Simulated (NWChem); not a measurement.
C3H6OSi; SMILES CC1=CO[SiH2]1

```xyz
11

C      0.1983    -2.2347     0.0000
C     -0.0099    -0.7553     0.0000
C     -1.1485    -0.0300     0.0000
O     -0.8781     1.3430     0.0000
Si     0.7997     0.9134     0.0000
H      0.7630    -2.5667    -0.8812
H      0.7630    -2.5667     0.8812
H     -0.7587    -2.7714     0.0000
H     -2.2011    -0.3143     0.0000
H      1.5115     1.4033    -1.2097
H      1.5115     1.4033     1.2097
```
Atoms are numbered in this order, from 1.

All runs: NWChem. Pople sets run with spherical d functions. Coordinates come from a B3LYP/6-31G* (spherical d) optimisation. Vertical excitations in the gas phase; the lowest state need not have the same character in each row.

### Question
Among these, which level gives the lowest value of “lowest excitation, singlet (eV)”?
A) PBE/6-31+G*, TDA
B) B3LYP/6-31+G*, TDA
C) PBE0/6-31+G*, TDA

### Answer
A, PBE/6-31+G*, TDA. Values: PBE/6-31+G*, TDA 4.18; B3LYP/6-31+G*, TDA 4.62; PBE0/6-31+G*, TDA 4.79
